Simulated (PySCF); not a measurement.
Gas-phase reaction: 2 TiCl4 + N2H2 + 2 H2 = 2 TiCl4.NH3

Method: PySCF energies plus ideal-gas RRHO corrections (1 bar). † marks an energy on the PBE0/def2-TZVP geometry and frequencies; other levels use their own. CCSD(T) freezes the core. 6-31G* has spherical d functions here. All species are closed-shell singlets. B3LYP is the form with VWN-RPA correlation. Adducts (TiCl4.NH3) have no counterpoise correction, and HF, PBE, BLYP, B3LYP and PBE0 lack dispersion. TiCl4.NH3: computed as isolated molecules; such fragments, hydroxides, amides, oligomers or adducts are transient or little studied in the gas. CCSD(T) isn't extrapolated to the basis-set limit. The harmonic model lacks anharmonicity and excited electronic states, which grow with temperature; levels with a mode under 35 cm⁻¹ are left out. Soft modes under 120 cm⁻¹ make the harmonic entropy rough for TiCl4, TiCl4.NH3. Warning, large T1 diagnostic: TiCl4, TiCl4.NH3 (CCSD(T)/def2-SVP†).

ΔH° and ΔS° at 298 K: B3LYP/def2-TZVP† -365 kJ, -362 J/K; BLYP/def2-TZVP† -320 kJ, -362 J/K; CCSD(T)/def2-SVP† -423 kJ, -362 J/K; HF/6-31G* -437 kJ, -372 J/K; HF/def2-TZVP† -390 kJ, -362 J/K.

Problem. With the heat capacities included, give log10 K (1 bar) at 600, 1200, 1400, 1600, 2000 K from B3LYP/def2-TZVP†, BLYP/def2-TZVP†, CCSD(T)/def2-SVP†, HF/6-31G*, HF/def2-TZVP†.

Solution. 
```json
[
 {"T (K)": "600", "B3LYP/def2-TZVP†": "12.9", "BLYP/def2-TZVP†": "9.0", "CCSD(T)/def2-SVP†": "17.9", "HF/6-31G*": "18.5", "HF/def2-TZVP†": "15.0"},
 {"T (K)": "1200", "B3LYP/def2-TZVP†": "-2.9", "BLYP/def2-TZVP†": "-4.8", "CCSD(T)/def2-SVP†": "-0.4", "HF/6-31G*": "-0.5", "HF/def2-TZVP†": "-1.8"},
 {"T (K)": "1400", "B3LYP/def2-TZVP†": "-5.1", "BLYP/def2-TZVP†": "-6.7", "CCSD(T)/def2-SVP†": "-2.9", "HF/6-31G*": "-3.1", "HF/def2-TZVP†": "-4.1"},
 {"T (K)": "1600", "B3LYP/def2-TZVP†": "-6.7", "BLYP/def2-TZVP†": "-8.1", "CCSD(T)/def2-SVP†": "-4.8", "HF/6-31G*": "-5.1", "HF/def2-TZVP†": "-5.9"},
 {"T (K)": "2000", "B3LYP/def2-TZVP†": "-8.9", "BLYP/def2-TZVP†": "-10.0", "CCSD(T)/def2-SVP†": "-7.4", "HF/6-31G*": "-7.8", "HF/def2-TZVP†": "-8.2"}
]
```
